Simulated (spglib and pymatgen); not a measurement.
Here is the system:

```
BaTl2O4
1.0
   10.39790     0.00000     0.00000
    0.00000     3.48897     0.00000
    0.00000     0.00000    12.05973
Ba Tl O
4 8 16
Direct
  0.74543   0.75000   0.15105
  0.25457   0.25000   0.84895
  0.75457   0.25000   0.65105
  0.24543   0.75000   0.34895
  0.57836   0.75000   0.89203
  0.42164   0.25000   0.10797
  0.92164   0.25000   0.39203
  0.07836   0.75000   0.60797
  0.57421   0.75000   0.39172
  0.42579   0.25000   0.60828
  0.92579   0.25000   0.89172
  0.07421   0.75000   0.10828
  0.52080   0.25000   0.78086
  0.47920   0.75000   0.21914
  0.97920   0.75000   0.28086
  0.02080   0.25000   0.71914
  0.57678   0.75000   0.57490
  0.42322   0.25000   0.42510
  0.92322   0.25000   0.07490
  0.07678   0.75000   0.92510
  0.61915   0.25000   0.01653
  0.38085   0.75000   0.98347
  0.88085   0.75000   0.51653
  0.11915   0.25000   0.48347
  0.70758   0.25000   0.33613
  0.29242   0.75000   0.66387
  0.79242   0.75000   0.83613
  0.20758   0.25000   0.16387
```

Reduce this cell to its standard setting and name the space group.

Orthorhombic, point group mmm, Pearson symbol oP28; the primitive cell holds 28 atoms. Sites, in one of the equivalent choices of origin:

Space group Pnma (No. 62); a = 10.398 Å, b = 3.489 Å, c = 12.060 Å, α = β = γ = 90.00°

```csv
atom,site,symmetry,x,y,z
Ba,4c,.m.,0.2454,0.7500,0.3490
Tl,4c,.m.,0.4216,0.2500,0.1080
Tl,4c,.m.,0.0742,0.7500,0.1083
O,4c,.m.,0.0208,0.2500,0.7191
O,4c,.m.,0.4232,0.2500,0.4251
O,4c,.m.,0.1191,0.2500,0.4835
O,4c,.m.,0.2076,0.2500,0.1639
```

The structure is the DFT-relaxed one (GGA, GGA+U or r2SCAN) of Materials Project entry mp-754897. Worked out with spglib and pymatgen to 0.01 Å.
